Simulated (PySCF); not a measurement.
Gas-phase reaction: 2 SiHCl3 + CH4 + C2H2 (acetylene) + SiH4 → 3 CH3SiHCl2

Computed with PySCF (xtb for GFN2) and rigid-rotor harmonic-oscillator thermochemistry at 1 bar. † marks an energy on the PBE0/def2-TZVP geometry and frequencies; other levels use their own. MP2 freezes the core. All species are closed-shell singlets. MP2 isn't extrapolated to the basis-set limit.

| level | ΔH°(298 K), kJ |
|---|---|
| BLYP/def2-TZVP† | -315 |
| GFN2-xTB | (withheld) |
| MP2/def2-SVP† | -364 |
| PBE/def2-SVP | -393 |
| PBE/def2-TZVP† | -382 |
| PBE0/def2-SVP† | (withheld) |
| r2SCAN/def2-TZVP† | -401 |
| ωB97M-V/def2-TZVP† | (withheld) |
| ωB97X-V/def2-TZVP† | (withheld) |

Complete the blanks.


- GFN2-xTB, ΔH°(298 K), kJ: -230
- PBE0/def2-SVP†, ΔH°(298 K), kJ: -419
- ωB97M-V/def2-TZVP†, ΔH°(298 K), kJ: -389
- ωB97X-V/def2-TZVP†, ΔH°(298 K), kJ: -400
